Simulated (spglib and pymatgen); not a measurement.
```
CELL_PARAMETERS angstrom
      4.86765     0.00000     0.00000
      0.00000     7.20049     0.00000
     -0.49426     0.00000     6.69714
ATOMIC_POSITIONS crystal
  Sr 0.96863 0.75000 0.68405
  Sr 0.03137 0.25000 0.31595
  Ta 0.53671 0.75000 0.21754
  Ta 0.46329 0.25000 0.78246
  F  0.35510 0.75000 0.94649
  F  0.64490 0.25000 0.05351
  F  0.67769 0.47429 0.78557
  F  0.32231 0.52571 0.21443
  F  0.32231 0.97429 0.21443
  F  0.67769 0.02571 0.78557
  F  0.83848 0.75000 0.04699
  F  0.16152 0.25000 0.95301
  F  0.80790 0.92535 0.35928
  F  0.19210 0.07465 0.64072
  F  0.19210 0.42535 0.64072
  F  0.80790 0.57465 0.35928
  F  0.58410 0.25000 0.50519
  F  0.41590 0.75000 0.49481
```

Question: Convert this structure to an XYZ file.

Answer: 
```xyz
18
Lattice="4.8677 0.0000 0.0000 0.0000 7.2005 0.0000 -0.4943 0.0000 6.6971" Properties=species:S:1:pos:R:3 pbc="T T T"
Sr     4.3769     5.4004     4.5812
Sr    -0.0035     1.8001     2.1160
Ta     2.5050     5.4004     1.4569
Ta     1.8684     1.8001     5.2402
F      1.2607     5.4004     6.3388
F      3.1127     1.8001     0.3584
F      2.9105     3.4151     5.2611
F      1.4629     3.7854     1.4361
F      1.4629     7.0154     1.4361
F      2.9105     0.1851     5.2611
F      4.0582     5.4004     0.3147
F      0.3152     1.8001     6.3824
F      3.7550     6.6630     2.4061
F      0.6184     0.5375     4.2910
F      0.6184     3.0627     4.2910
F      3.7550     4.1378     2.4061
F      2.5935     1.8001     3.3833
F      1.7799     5.4004     3.3138
```

Structure: Materials Project mp-555119, relaxed with DFT. (spglib and pymatgen; tolerance 0.01 Å.)
